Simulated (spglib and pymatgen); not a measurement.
Space group I4₁/a, origin choice 1 (No. 88); a = 5.1257 Å, b = 5.1257 Å, c = 11.6167 Å, α = 90.00°, β = 90.00°, γ = 90.00°

| atom | site | symmetry | x | y | z |
|---|---|---|---|---|---|
| Nd | 4a | -4.. | 0.0000 | 0.0000 | 0.0000 |
| As | 4b | -4.. | 0.0000 | 0.0000 | 0.5000 |
| O | 16f | 1 | 0.2539 | 0.3630 | 0.0778 |

Q: Can this crystal be polar, piezoelectric or chiral, and how many independent tensor components has it?

A: 
- Point group = 4/m
- Centre of inversion = yes
- Chiral (Sohncke) group = no
- Spontaneous polarisation = forbidden
- Dielectric tensor = 2 independent; non-zero ε11, ε22, ε33
- Piezoelectric tensor = all zero
- Elastic tensor = 7 independent; non-zero C11, C12, C13, C16, C22, C23, C26, C33, C44, C55, C66

(Cartesian frame: a along x, b in the xy plane; Voigt indices.)

The structure is the DFT-relaxed one (GGA, GGA+U or r2SCAN) of Materials Project entry mp-1095216. Worked out with spglib and pymatgen to 0.01 Å.
